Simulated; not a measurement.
# Is the response still linear at 0.3 V/Å? 2H-HfCl2 3 layers, 2H (AA')

The dipole of a slab grows in proportion to a weak field along its normal. Does the weak-field slope carry to a strong field?

**Method.** Plane waves with PAW datasets (the program's set soft_2), PBE-D3(BJ); atoms held at their relaxed places, 18 Å of vacuum, dipole correction, cell area 9.52 Å², 18×18 k-points, smearing 0.02585 eV. Without field the slab has a gap of 0.80 eV.

```
  run  field (V/Å)  dipole (e·Å)
run 1        −0.10      −0.07746
run 2         0.00       0.00000
run 3         0.10       0.07746
run 4         0.30             ?
```

**Question.** What value belongs in the row marked “?”, and how far can the other rows tell?

A least-squares line through the 3 rows shown has slope 0.774600 and intercept 0.000000; no row lies more than 0.00001 e·Å off it. A perfect conductor with that slope would be 180.95 × 0.77460 / 9.52 = 14.72 Å thick. At 0.30 it gives 0.774600 × 0.30 + 0.000000 = 0.23238 e·Å, beyond the rows fitted. Rounding and scatter of the rows alone allow about ±0.00001 e·Å there.

The run itself gives 0.23998 e·Å: a miss of +0.00760 e·Å. That is 3.3 % of the induced dipole, a departure from the straight line; meanwhile the gap has gone from 0.80 eV to 0.12 eV.

Caveats: Ions are held, so this is the electronic response. Of the series that stay linear within 1 %, this collection keeps about one in seven, and it keeps all that bend. Spin-orbit coupling is left out, which changes the bands of elements this heavy.

Wall times in the study that this comes from, which may hold more runs than are used here (PBE-D3(BJ), HfCl2, 9 atoms, cutoff 420 eV), all on 4 threads of Intel Xeon at 2.50GHz (Skylake/Cascade Lake), shared host:

| run | k-mesh | runs | wall time |
| --- | --- | --- | --- |
| cell relaxation | 12×12×1 | 1 | 6.5 min |
| SCF, bands and DOS | 18×18×1 | 1 | 69 s |
| SCF and bands | 18×18×1 | 4 | 80 to 83 s each |

[Logs are printed without paths, hosts, clocks, repeated set-up lines and the standing remarks that a program may print on its own settings, such as how far it seeks lower states.]
